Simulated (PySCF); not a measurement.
Gas-phase reaction: 6 Cl2 + C6H6 ⇌ 6 CHCl2

Method: PySCF energies (xtb for GFN2) plus ideal-gas RRHO corrections (1 bar). † marks an energy on the PBE0/def2-TZVP geometry and frequencies; other levels use their own. CCSD(T) freezes the core. 6-31G* has spherical d functions here. Open shells (unrestricted): CHCl2 (multiplicity 2); the rest are closed-shell singlets. GFN2 has no spin-polarisation term. B3LYP is the form with VWN-RPA correlation. CHCl2: computed as isolated molecules; such fragments, hydroxides, amides, oligomers or adducts are transient or little studied in the gas. CCSD(T) isn't extrapolated to the basis-set limit. The harmonic model lacks anharmonicity and excited electronic states, which grow with temperature; levels with a mode under 35 cm⁻¹ are left out.

ΔH° and ΔS° at 298 K: B3LYP/6-31G* 341 kJ, 76 J/K; B3LYP/def2-TZVP† 414 kJ, 85 J/K; CCSD(T)/def2-SVP† 375 kJ, 85 J/K; GFN2-xTB 817 kJ, 78 J/K; M06-2X/def2-TZVP† 437 kJ, 85 J/K.

**Question.** With the heat capacities included, give log10 K (1 bar) at 600, 800, 1800, 2000, 2500 K from B3LYP/6-31G*, B3LYP/def2-TZVP†, CCSD(T)/def2-SVP†, GFN2-xTB, M06-2X/def2-TZVP†.

**Answer.** 
```json
[
 {"T (K)": "600", "B3LYP/6-31G*": "-25.5", "B3LYP/def2-TZVP†": "-31.3", "CCSD(T)/def2-SVP†": "-27.9", "GFN2-xTB": "-66.8", "M06-2X/def2-TZVP†": "-33.3"},
 {"T (K)": "800", "B3LYP/6-31G*": "-17.9", "B3LYP/def2-TZVP†": "-22.1", "CCSD(T)/def2-SVP†": "-19.6", "GFN2-xTB": "-48.8", "M06-2X/def2-TZVP†": "-23.6"},
 {"T (K)": "1800", "B3LYP/6-31G*": "-5.2", "B3LYP/def2-TZVP†": "-6.7", "CCSD(T)/def2-SVP†": "-5.5", "GFN2-xTB": "-18.7", "M06-2X/def2-TZVP†": "-7.4"},
 {"T (K)": "2000", "B3LYP/6-31G*": "-4.1", "B3LYP/def2-TZVP†": "-5.5", "CCSD(T)/def2-SVP†": "-4.4", "GFN2-xTB": "-16.3", "M06-2X/def2-TZVP†": "-6.1"},
 {"T (K)": "2500", "B3LYP/6-31G*": "-2.3", "B3LYP/def2-TZVP†": "-3.2", "CCSD(T)/def2-SVP†": "-2.4", "GFN2-xTB": "-12.0", "M06-2X/def2-TZVP†": "-3.7"}
]
```
